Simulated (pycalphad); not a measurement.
Source of the numbers: pycalphad with the COST 507 light-alloy database (1999); pressure 1 atm. No gas phase is included, though pure Al would boil below 2777 °C. These are 1990s assessments: newer ones move some temperatures and phases. Amounts are mole fractions of atoms. Kinetics are ignored, which matters at the lower temperatures.

**Question.** Give the equilibrium state of Ta-1.9Al (at.%) at 377 °C.

**Answer.** bcc, fraction 0.938, with 0.26 Al at.%; SIGMA, fraction 0.062, with 26.7 Al at.%.

**Question.** Give the equilibrium state of Ta-1.9Al (at.%) at 2777 °C.

**Answer.** bcc, fraction 0.980, with 1.7 Al at.%; liquid, fraction 0.020, with 12.7 Al at.%.

Database names, with the compositions (at.%) that they take in these runs: SIGMA: Ta 73 Al 27.
